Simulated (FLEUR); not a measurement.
# ZnCu: which magnetic order is lowest, part 3 of 3

Wanted: the moments of ZnCu and the energy of each order that was tried.

FLEUR MaX-R8.1; PBE; all-electron FLAPW, Dirac cores, scalar-relativistic bands.

So far. Step 4 (Run 3 (antiferro q=(0,0,1/2) +-)): It ends in the same state without moments as the first start; the 1.2e-4 meV a seeded atom between them is numerical noise. Step 5 (Order 4, typed as antiferro q=(0,1/2,1/2) +-): It ends in the same state without moments as the first start; the 0.0033 meV a seeded atom between them is numerical noise.

### 6. Run 5 (no spin polarisation)

Without spin polarisation no moment can form, so the difference from the other runs is what forming moments gains.

The k list default-1 (kpts.xml, not shown) is a Γ-centred 10×10×10 mesh.

inp.xml reads:

```
<?xml version="1.0" encoding="UTF-8" standalone="no"?>
<fleurInput fleurInputVersion="0.39">
   <comment>
      ZnCu
   </comment>
   <calculationSetup>
      <cutoffs Kmax="3.6" Gmax="10.8" GmaxXC="10.8" numbands="0"/>
      <scfLoop itmax="90" minDistance="0.00002" maxIterBroyd="15" imix="Anderson" alpha="0.05" precondParam="0.0" spinf="2.0" sdNocoIR="T"/>
      <coreElectrons ctail="T" frcor="F" kcrel="0" coretail_lmax="0"/>
      <xcFunctional name="pbe" relativisticCorrections="F"/>
      <magnetism jspins="1"/>
      <soc l_soc="F" theta="0.0" phi="0.0" spav="F"/>
      <expertModes spex="0" secvar="F"/>
      <geometryOptimization l_f="F" forcealpha="1.0" forcemix="BFGS" epsdisp="0.00001" epsforce="0.00001"/>
      <ldaU l_linMix="F" mixParam="0.05" spinf="1.0"/>
   </calculationSetup>
   <cell>
      <bzIntegration valenceElectrons="23.0" mode="hist" fermiSmearingEnergy="0.00183747">
         <kPointListSelection listName="default-1"/>
         <xi:include xmlns:xi="http://www.w3.org/2001/XInclude" href="kpts.xml"> </xi:include>
      </bzIntegration>
      <xi:include xmlns:xi="http://www.w3.org/2001/XInclude" href="sym.xml"> </xi:include>
      <bulkLattice scale="1.0">
         <bravaisMatrix>
            <row-1>    5.5652434369469992     0.0000000000000000     0.0000000000000000</row-1>
            <row-2>    0.0000000000000000     5.5652434369469992     0.0000000000000000</row-2>
            <row-3>    0.0000000000000000     0.0000000000000000     5.5652434369469992</row-3>
         </bravaisMatrix>
      </bulkLattice>
   </cell>
   <atomSpecies>
      <species name="Zinc (Zn)" element="Zn" atomicNumber="30">
         <mtSphere radius="2.35" gridPoints="777" logIncrement="0.016"/>
         <atomicCutoffs lmax="8" lnonsphr="6"/>
         <electronConfig flipSpins="F">
            <coreConfig>(1s1/2) (2s1/2) (2p1/2) (2p3/2) (3s1/2) (3p1/2) (3p3/2)</coreConfig>
            <valenceConfig>(4s1/2) (3d3/2) (3d5/2)</valenceConfig>
         </electronConfig>
         <energyParameters s="4" p="4" d="3" f="4"/>
      </species>
      <species name="Copper (Cu)" element="Cu" atomicNumber="29">
         <mtSphere radius="2.35" gridPoints="777" logIncrement="0.016"/>
         <atomicCutoffs lmax="8" lnonsphr="6"/>
         <electronConfig flipSpins="F">
            <coreConfig>(1s1/2) (2s1/2) (2p1/2) (2p3/2) (3s1/2) (3p1/2) (3p3/2)</coreConfig>
            <valenceConfig>(4s1/2) (3d3/2) (3d5/2)</valenceConfig>
            <stateOccupation state="(4s1/2)" spinUp="0.500000" spinDown="0.500000"/>
         </electronConfig>
         <energyParameters s="4" p="4" d="3" f="4"/>
      </species>
   </atomSpecies>
   <atomGroups>
      <atomGroup species="Zinc (Zn)">
         <relPos label="                   1">1.000/2.000 1.000/2.000 1.000/2.000</relPos>
         <force calculate="T" relaxXYZ="TTT"/>
      </atomGroup>
      <atomGroup species="Copper (Cu)">
         <relPos label="                   2">.0000000000 .0000000000 .0000000000</relPos>
         <force calculate="T" relaxXYZ="TTT"/>
      </atomGroup>
   </atomGroups>
   <output dos="F" band="F" slice="F">
      <bandDOS minEnergy="-.5*Htr" maxEnergy="0.5*Htr" sigma="0.015" storeEVData="T"/>
      <plotting iplot="0" polar="F">
         <plot TwoD="T" vec1="  1.0  0.0  0.0" vec2="  0.0  1.0  0.0" vec3="  0.0  0.0  1.0" zero="  0.0  0.0  0.0" file="plot"/>
      </plotting>
      <moessbauerParams electricFieldGradient="F" isomerShift="F" coreHyperfine="F" valenceHyperfine="F"/>
   </output>
</fleurInput>
```

crystal.txt reads:

```
ZnCu
&input film=F cartesian=F /
2.94500000000  0.00000000000  0.00000000000
0.00000000000  2.94500000000  0.00000000000
0.00000000000  0.00000000000  2.94500000000
1.8897261246
1.0 1.0 1.0

2
30 0.50000000000  0.50000000000  0.50000000000
29 0.00000000000  0.00000000000  0.00000000000

&kpt div1=10 div2=10 div3=10 gamma=T /
```

Command:

```bash
$ OMP_NUM_THREADS=1 inpgen -f crystal.txt > inpgen.log  # inp.xml is then edited as shown
$ OMP_NUM_THREADS=1 mpirun -n 4 fleur_MPI > fleur.log
```

What it wrote:

```text
[banner, memory and clock lines left out]
Welcome to FLEUR        (www.flapw.de)
      MaX-Release 8.1          (www.max-centre.eu)

 ========== k-point set info ==========
 Selected k-point list: default-1
 k-point list type: mesh
 10 x 10 x 10
 Number of k points: 56

 [... set-up left out ...]
 Iteration:     1   Distance:      29.68456852 me/bohr^3
 Iteration:     2   Distance:      20.33404821 me/bohr^3
 Iteration:     3   Distance:       7.03404786 me/bohr^3
 Iteration:     4   Distance:       5.96069819 me/bohr^3
 Iteration:     5   Distance:       6.82416272 me/bohr^3
[...]
<FermiEnergy value="0.2977736996" units="Htr"/>
         [... left out ...]
         <totalEnergy value="    -3451.1654665284" units="Htr">
            <sumOfEigenvalues value="    -1973.4989367809">
               <coreElectrons value="-1975.8145230304"/>
               <valenceElectrons value="2.3155862495"/>
            </sumOfEigenvalues>
         [... left out ...]
            <freeEnergy value="-3451.1656588767"/>
            <extrapolationTo0K value="-3451.1655627025"/>
         </totalEnergy>
         <densityConvergence units="me/bohr^3">
            <chargeDensity spin="1" distance="0.0000164304"/>
         </densityConvergence>
      </iteration>
```

Wall time 5.3 s (4 MPI ranks of Intel Xeon Platinum 8488C (Sapphire Rapids), shared host); peak memory 0.18 GiB; 20 s of CPU time.

Read from the output:

- free energy: -93911.0017 eV
- program's band gap on this mesh (in a metal only a level spacing): 0.03623 eV
- final state: non-magnetic (no spin polarisation)

It ends in the same state without moments as the first start; the 0.0012 meV a seeded atom between them is numerical noise.

### 7. The states side by side

Free energies are divided by the number of seeded atoms, so that cells of unlike size compare. Wavevectors q in the names are fractions of the primitive cell's reciprocal vectors.

Orders:

| start | final state | typed order kept | energy over the lowest (meV a seeded atom) | largest sphere moment (μB) | net moment (μB a primitive cell) | mesh matched | CPU time (s) |
| --- | --- | --- | --- | --- | --- | --- | --- |
| ferro + | non-magnetic | no | 0 | 0 | 0 | yes | 43.61 |
| antiferro q=(1/2,1/2,1/2) +- | non-magnetic | no | 0.004367 | 0 | 0 | yes | 125.5 |
| antiferro q=(0,0,1/2) +- | non-magnetic | no | 1.22e-4 | 0 | 0 | yes | 97.84 |
| antiferro q=(0,1/2,1/2) +- | non-magnetic | no | 0.003306 | 0 | 0 | yes | 161.8 |
| no spin polarisation | non-magnetic | - | 0.001241 | 0 | 0 | yes | 20 |

### 8. Summary of results

| Property | Result |
| --- | --- |
| lowest state found | non-magnetic (typed ferro +) |
| largest site spin moment | 0 μB |

What this shows: The lowest state carries no moment above 0.15 μB, and no start kept one. Only 5 starts were tried; other patterns of signs, canted and longer-period orders were not.

[Logs and program files are shortened in this print: banners, set-up blocks, solver, clock and traceback lines can be left out without a mark of their own.]

[Logs are printed without paths, hosts, clocks, repeated set-up lines and the standing remarks that a program may print on its own settings, such as how far it seeks lower states.]

[Hosts, paths, dates, database ids (printed as entryN), source tags and the programs' standing remarks are cut or masked in the printed files.]

[Where a cell is said to come from a database of computed structures, the database is the Materials Project.]
